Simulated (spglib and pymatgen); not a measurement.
## GdCrB4 in Pbam

```cif
data_B16Cr4Gd4
_chemical_formula_sum 'Gd4 Cr4 B16'
_space_group_name_H-M_alt 'Pbam'
_space_group_IT_number 55
_space_group_name_Hall '-P 2 2ab'
_cell_length_a 5.96168
_cell_length_b 11.52778
_cell_length_c 3.46048
_cell_angle_alpha 90.000
_cell_angle_beta 90.000
_cell_angle_gamma 90.000
loop_
_space_group_symop_operation_xyz
  'x, y, z'
  '-x, -y, -z'
  '-x, -y, z'
  'x, y, -z'
  'x+1/2, -y+1/2, -z'
  '-x+1/2, y+1/2, z'
  '-x+1/2, y+1/2, -z'
  'x+1/2, -y+1/2, z'
loop_
_atom_site_label
_atom_site_type_symbol
_atom_site_symmetry_multiplicity
_atom_site_Wyckoff_symbol
_atom_site_fract_x
_atom_site_fract_y
_atom_site_fract_z
_atom_site_occupancy
Gd1 Gd 4 g 0.12475 0.15096 0.00000 1
Cr1 Cr 4 g 0.12349 0.41921 0.00000 1
B1 B 4 h 0.28008 0.31666 0.50000 1
B2 B 4 h 0.36081 0.46758 0.50000 1
B3 B 4 h 0.38683 0.04660 0.50000 1
B4 B 4 h 0.47559 0.19031 0.50000 1
```

### Question
How many optical modes are there at Γ, of which symmetry, and which show in IR and Raman spectra?

### Answer
Point group mmm, 24 atoms in the primitive cell, 72 modes. Γ = 12Ag + 12B1g + 6B2g + 6B3g + 6Au + 6B1u + 12B2u + 12B3u. Acoustic: B1u + B2u + B3u. IR active: 5B1u + 11B2u + 11B3u. Raman active: 12Ag + 12B1g + 6B2g + 6B3g. Silent: 6Au. (Labels as in phonopy's character tables, standard setting.)

### Question
State what symmetry allows for the dielectric, piezoelectric and elastic tensors.

### Answer
| Property | Result |
|---|---|
| Point group | mmm |
| Centre of inversion | yes |
| Chiral (Sohncke) group | no |
| Spontaneous polarisation | forbidden |
| Dielectric tensor | 3 independent; non-zero ε11, ε22, ε33 |
| Piezoelectric tensor | all zero |
| Elastic tensor | 9 independent; non-zero C11, C12, C13, C22, C23, C33, C44, C55, C66 |

(Cartesian frame: a along x, b in the xy plane; Voigt indices.)

Coordinates from mp-1190957 of the Materials Project (computed, not measured). Worked out with spglib and pymatgen to 0.01 Å.
